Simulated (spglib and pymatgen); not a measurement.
YSiNi4: one structure

Given:

```yaml
crystal:
  lattice:
    - [2.51277, -4.05912, 0.00000]
    - [2.51277, 4.05912, 0.00000]
    - [0.00000, 0.00000, 3.90878]
  atoms:
    - { symbol: Y, position: [0.00000, 0.00000, 0.00000] }
    - { symbol: Si, position: [0.50000, 0.50000, 0.50000] }
    - { symbol: Ni, position: [0.34125, 0.65875, 0.00000] }
    - { symbol: Ni, position: [0.65875, 0.34125, 0.00000] }
    - { symbol: Ni, position: [0.50000, 0.00000, 0.50000] }
    - { symbol: Ni, position: [0.00000, 0.50000, 0.50000] }
```

**Question.** Determine the space group and list the independent atoms.

**Answer.** Orthorhombic, point group mmm, Pearson symbol oS12; the primitive cell holds 6 atoms. Sites, in one of the equivalent choices of origin:

Space group Cmmm (No. 65); a = 5.026 Å, b = 8.118 Å, c = 3.909 Å, α = β = γ = 90.00°

| atom | site | symmetry | x | y | z |
|---|---|---|---|---|---|
| Y | 2a | mmm | 0.0000 | 0.0000 | 0.0000 |
| Si | 2c | mmm | 0.0000 | 0.5000 | 0.5000 |
| Ni | 4i | m2m | 0.0000 | 0.3413 | 0.0000 |
| Ni | 4f | ..2/m | 0.2500 | 0.2500 | 0.5000 |

The structure is the DFT-relaxed one (GGA, GGA+U or r2SCAN) of Materials Project entry mp-1072437. Worked out with spglib and pymatgen to 0.01 Å.
